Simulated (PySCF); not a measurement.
Gas-phase reaction: 2 HBO₂ + 6 Cl + H₂ ⇌ 2 BCl₂OH + 2 HOCl

Method: PySCF energies plus ideal-gas RRHO corrections (1 bar). † marks an energy on the PBE0/def2-TZVP geometry and frequencies; other levels use their own. CCSD(T) freezes the core. 6-31G* has spherical d functions here. Open shells (unrestricted): Cl (multiplicity 2); the rest are closed-shell singlets. Spin-orbit splitting is ignored; it lowers the true energy and changes the entropy of Cl. BCl₂OH: computed as isolated molecules; such fragments, hydroxides, amides, oligomers or adducts are transient or little studied in the gas. CCSD(T) isn't extrapolated to the basis-set limit.

```tsv
level	ΔH°(298 K), kJ
BLYP/def2-TZVP†	-916
CCSD(T)/def2-SVP†	…
CCSD(T)/def2-TZVPP†	-964
HF/6-31G*	-438
M06-2X/def2-TZVP†	…
PBE/def2-SVP	…
PBE0/def2-SVP†	-1022
r2SCAN/def2-TZVP†	-1045
ωB97M-V/def2-TZVP†	…
ωB97X-V/def2-TZVP†	-1038
```

Task: What belongs in the gaps?

Result: 
- CCSD(T)/def2-SVP†, ΔH°(298 K), kJ: -836
- M06-2X/def2-TZVP†, ΔH°(298 K), kJ: -1019
- PBE/def2-SVP, ΔH°(298 K), kJ: -1080
- ωB97M-V/def2-TZVP†, ΔH°(298 K), kJ: -1045
